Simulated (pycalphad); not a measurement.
**Effect of Ti content in W-Ti**

Computed with pycalphad from the COST 507 light-alloy database (1999), at 1 atm. These are 1990s assessments: newer ones move some temperatures and phases. Amounts are mole fractions of atoms. Kinetics are ignored, which matters at the lower temperatures.

Task: One of these alloys has its liquidus at 3116 K, its solidus at 2306 K, and holds BCC_A2 1.00 at 1450 K. Which?
A) W-3.809Ti (wt.%)
B) W-8.542Ti (wt.%)
C) W-49.78Ti (wt.%)
D) W-22.56Ti (wt.%)
E) W-14.58Ti (wt.%)

Result: D, W-22.56Ti (wt.%). The others: W-3.809Ti (wt.%), liquidus 3514, solidus 2980; W-8.542Ti (wt.%), liquidus 3373, solidus 2546; W-14.58Ti (wt.%), liquidus 3249, solidus 2377; W-49.78Ti (wt.%), liquidus 2684, solidus 2166

BCC_A2 is bcc.
